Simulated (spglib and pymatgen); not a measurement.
```yaml
crystal:
  lattice:
    - [7.01744, 0.00000, 0.00000]
    - [-3.50872, 6.07728, 0.00000]
    - [0.00000, 0.00000, 3.71475]
  atoms:
    - { symbol: Yb, position: [0.00000, 0.00000, 0.50000] }
    - { symbol: P, position: [0.66667, 0.33333, 0.50000] }
    - { symbol: P, position: [0.19275, 0.37585, 0.00000] }
    - { symbol: P, position: [0.18310, 0.80725, 0.00000] }
    - { symbol: P, position: [0.62415, 0.81690, 0.00000] }
    - { symbol: Rh, position: [0.48046, 0.93236, 0.50000] }
    - { symbol: Rh, position: [0.45190, 0.51954, 0.50000] }
    - { symbol: Rh, position: [0.06764, 0.54810, 0.50000] }
    - { symbol: Rh, position: [0.79364, 0.60422, 0.00000] }
    - { symbol: Rh, position: [0.81058, 0.20636, 0.00000] }
    - { symbol: Rh, position: [0.39578, 0.18942, 0.00000] }
```

Problem. Give it as an XYZ file.

Solution. 
```xyz
11
Lattice="7.0174 0.0000 0.0000 -3.5087 6.0773 0.0000 0.0000 0.0000 3.7147" Properties=species:S:1:pos:R:3 pbc="T T T"
Yb     0.0000     0.0000     1.8574
P      3.5087     2.0258     1.8574
P      0.0339     2.2841     0.0000
P     -1.5475     4.9059     0.0000
P      1.5137     4.9645     0.0000
Rh     0.1002     5.6662     1.8574
Rh     1.3483     3.1574     1.8574
Rh    -1.4485     3.3310     1.8574
Rh     3.4493     3.6720     0.0000
Rh     4.9641     1.2541     0.0000
Rh     2.1127     1.1512     0.0000
```

Coordinates from mp-1103449 of the Materials Project (computed, not measured). Analysis: spglib and pymatgen, 0.01 Å.
